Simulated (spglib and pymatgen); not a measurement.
Space group P-1 (No. 2); a = 7.260 Å, b = 9.054 Å, c = 9.081 Å, α = 108.19°, β = 97.09°, γ = 105.59°

| atom | site | symmetry | x | y | z |
|---|---|---|---|---|---|
| Y | 2i | 1 | 0.1227 | 0.0443 | 0.7541 |
| Y | 2i | 1 | 0.9718 | 0.2970 | 0.0934 |
| Y | 2i | 1 | 0.3583 | 0.1345 | 0.1772 |
| Ni | 1a | -1 | 0.0000 | 0.0000 | 0.0000 |
| Br | 2i | 1 | 0.3596 | 0.4601 | 0.2749 |
| Br | 2i | 1 | 0.2580 | 0.0864 | 0.4632 |
| Br | 2i | 1 | 0.0869 | 0.3721 | 0.8223 |
| Br | 2i | 1 | 0.4511 | 0.8183 | 0.0875 |
| Br | 2i | 1 | 0.7858 | 0.2612 | 0.3525 |

Q: How many optical modes are there at Γ, of which symmetry, and which show in IR and Raman spectra?

A: Point group -1, 17 atoms in the primitive cell, 51 modes. Γ = 24Ag + 27Au. Acoustic: 3Au. IR active: 24Au. Raman active: 24Ag. Silent: none. (Labels as in phonopy's character tables, standard setting.)

Coordinates from mp-1188648 of the Materials Project (computed, not measured). By spglib and pymatgen, symprec 0.01 Å.
